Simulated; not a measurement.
# 1T-GeClI monolayer in a perpendicular field, part 2 of 2

Aim: how the 1T-GeClI monolayer screens a field along its normal, and what the field does to its bands. A positive field points along +c.

Plane-wave DFT, PBE-D4, built-in PAW.

So far, gap on the k-mesh (eV): 2.65 in steps 2, 3 and 10.

### 11. Field on, atoms free, field -0.1 V/Å (continued)

Hardly anything moved in the relaxation; the energy changed by under 0.2 meV an atom.

Numbers from this step:

```
gap on the k-mesh       : 2.644 eV
dipole along the normal : -0.1049 e·Å
```

The relaxation took 3 steps and lowered the energy by 1.1e-4 eV; the largest force on the free atoms ends at 7.6e-4 eV/Å.

The dipole is -0.105 e·Å, -0.0426 e·Å from its value without field, and the gap on the mesh 2.644 eV.

### 12. Response, atoms relaxed

This step: plane-wave DFT, PBE-D4, built-in PAW; response to a field along the normal, atoms relaxed.

The same analysis on the two relaxed runs holds the ionic part too; their mesh is coarser, so small differences from the held value can come from that.

This step gave:

```yaml
equivalent_conductor_thickness_p_eps_0ae: 5.287 Å
distance_between_the_outer_atoms: 3.276 Å
```

The dipole of the cell by applied field:

| applied field (V/Å) | dipole of the cell (e·Å) |
| --- | --- |
| -0.1000 | -0.105 |
| 0.1000 | -0.0192 |

Local field over the applied field, running mean. From the potentials at -0.1 and 0.1 V/Å; running mean over 2.5 Å. Table of local field over applied field by z:

| z (Å) | local field over applied field |
| --- | --- |
| 4.5 | 0.999 |
| 5.0 | 0.995 |
| 5.5 | 0.985 |
| 6.0 | 0.958 |
| 6.5 | 0.886 |
| 7.0 | 0.760 |
| 7.5 | 0.642 |
| 8.0 | 0.468 |
| 8.5 | 0.376 |
| 9.0 | 0.310 |
| 9.5 | 0.103 |
| 10.0 | -0.185 |
| 10.5 | -0.317 |
| 11.0 | -0.171 |
| 11.5 | -0.0164 |
| 12.0 | 0.148 |
| 12.5 | 0.468 |
| 13.0 | 0.759 |
| 13.5 | 0.725 |
| 14.0 | 0.709 |
| 14.5 | 0.877 |
| 15.0 | 0.965 |
| 15.5 | 0.990 |
| 16.0 | 0.997 |
| 16.5 | 0.999 |
| 17.0 | 1.000 |

Electrons, planar mean, per unit field. Induced electron density against z:

| z (Å) | induced electron density (e/Å³ per V/Å) |
| --- | --- |
| 4.14 | -2.3e-6 |
| 4.43 | 2.4e-7 |
| 4.88 | 1.9e-5 |
| 5.17 | 3.3e-5 |
| 5.61 | 7.6e-5 |
| 5.91 | 1.5e-4 |
| 6.21 | 2.9e-4 |
| 6.65 | 7.5e-4 |
| 6.94 | 0.00133 |
| 7.24 | 0.00229 |
| 7.68 | 0.00446 |
| 7.98 | 0.00593 |
| 8.42 | 0.0125 |
| 8.72 | 0.0188 |
| 9.01 | -4.4e-4 |
| 9.46 | -0.0187 |
| 9.75 | -0.00888 |
| 10.05 | -0.0120 |
| 10.49 | -0.0760 |
| 10.79 | -0.0824 |
| 11.23 | 0.0952 |
| 11.52 | 0.0306 |
| 11.82 | 0.0164 |
| 12.26 | -8.3e-5 |
| 12.56 | -0.00461 |
| 12.85 | -0.0158 |
| 13.30 | -0.00905 |
| 13.59 | -0.00441 |
| 14.04 | -0.00141 |
| 14.33 | -6.7e-4 |
| 14.63 | -3.1e-4 |
| 15.07 | -1.1e-4 |
| 15.37 | -5.6e-5 |
| 15.66 | -3.0e-5 |
| 16.10 | 0 |
| 16.40 | 3.6e-6 |
| 16.84 | -7.3e-6 |
| 17.14 | -6.6e-6 |

The induced dipole is that of a conductor 5.29 Å thick.

### 13. The same run with other settings

This step: plane-wave DFT, PBE-D4, built-in PAW.

A run with a changed input: it repeats the earlier run at 0.05 V/Å with efield.dipole_correction from true to false.

File input.yaml:

```yaml
crystal:
  lattice:
    - [4.1132588158, 0.0, 0.0]
    - [-2.0566294079, 3.5621866268, 0.0]
    - [0.0, 0.0, 21.275144668]
  atoms:
    - { symbol: I, position: [0.6666666667, 0.3333333333, 0.4230288508] }
    - { symbol: Ge, position: [0.0, 0.0, 0.5112526594] }
    - { symbol: Cl, position: [0.3333333333, 0.6666666667, 0.5769711492] }
kpoints:
  mp_grid: { grid: [18, 18, 1] }
  band_path:
    path: [[0, 0, 0], [0.5, 0, 0], [0.33333333, 0.33333333, 0], [0, 0, 0]]
    npoints: 16
hamiltonian:
  xc: pbe
  dispersion: d4
scf:
  occupations: { method: fermi_dirac, width: 0.02585 }
  convergence: { dr2_threshold: 1.0e-10 }
efield:
  axis: 3
  dipole_correction: false
  ramp_position: 0.97
  ramp_width: 0.06
  amplitude: 0.05
output:
  write_potential: true
  write_density: true
  volumetric_format: npy
```

The run is started by

```bash
dft run input.yaml --threads 2 --pin off --max-ram 3072MiB --backend cpu --events-out ev --progress --plain --runs-dir out
```

Elapsed: 84 s, on 2 threads of Arm Neoverse N1, shared host; peak memory 0.66 GiB.

| quantity | this run | earlier run | difference |
| --- | --- | --- | --- |
| dipole along the normal (e·Å) | -0.05501 | -0.04214 | -0.013 |
| gap along the path (eV) | 2.636 | 2.637 | -3.6e-4 |
| smallest direct gap along the path (eV) | 2.882 | 2.885 | -0.0032 |
| gap on the k-mesh (eV) | 2.646 | 2.646 | -3.2e-4 |

With the dipole correction off, the periodic images add a field of their own to the typed one.

What moves beyond 0.01 in its unit (for the dipole 0.5 % and 5e-5 e·Å): dipole along the normal (-0.0129 e·Å).

These numbers are not those of the isolated slab.

### 14. A changed input

An input spoilt on purpose, to show how the run answers: it repeats the earlier run at 0.05 V/Å with crystal.atoms[2].position to [0.0, 0.0, 0.51125266], and scf.max_iter set to 100.

Edit input.yaml of step 13 so:

```diff
@@ -8,3 +8,3 @@
     - { symbol: Ge, position: [0.0, 0.0, 0.5112526594] }
-    - { symbol: Cl, position: [0.3333333333, 0.6666666667, 0.5769711492] }
+    - { symbol: Cl, position: [0.0, 0.0, 0.51125266] }
 kpoints:
@@ -20,5 +20,6 @@
   convergence: { dr2_threshold: 1.0e-10 }
+  max_iter: 100
 efield:
   axis: 3
-  dipole_correction: false
+  dipole_correction: true
   ramp_position: 0.97
```

Wall time 0.04 s (2 threads); peak memory 0.06 GiB.

The run ended with an error.

The program's message: “Error: atoms 1 (Ge) and 2 (Cl) coincide: fractional positions [0.0, 0.0, 0.5112526594] and [0.0, 0.0, 0.51125266] are 1.28e-8 Å apart, within the symmetry tolerance 1e-5 (fractional) on every axis — r …”

The fault put into the input: atoms that overlap.

### 15. What came out

* gap without field: 2.64 eV
* ionisation energy, upper face: 6.97 eV
* electron affinity, upper face: 4.34 eV
* step between the vacuum levels: 0.769 eV
* equivalent conductor thickness, atoms held: 4.98 Å
* equivalent conductor thickness, atoms relaxed: 5.29 Å

**Reading.** The induced dipole equals that of a perfect conductor 4.98 Å thick, while the outer atoms lie 3.28 Å apart; an out-of-plane ε follows only once a thickness t is chosen, by 1 − 1/ε = 4.98 Å / t. The two faces differ: the vacuum level above lies 0.77 eV higher than the one below. The gap stays within 0.01 eV of 2.64 eV over the fields run, up to 0.3 V/Å in size. Letting the atoms follow the field adds 0.31 Å to the equivalent conductor thickness: the ionic part of the response. Semilocal functionals give gaps that are too small, and excitons are not included. Spin-orbit coupling is left out, which matters for the bands of elements this heavy.

[Logs are printed without paths, hosts, clocks, repeated set-up lines and the standing remarks that a program may print on its own settings, such as how far it seeks lower states.]

[Hosts, paths, dates, database ids (printed as entryN), source tags and the programs' standing remarks are cut or masked in the printed files.]

[Maps of the electrostatic potential energy from the program leave out the sawtooth potential of an applied field or a dipole correction, so their vacuum need not be flat; planar profiles and work functions include it.]
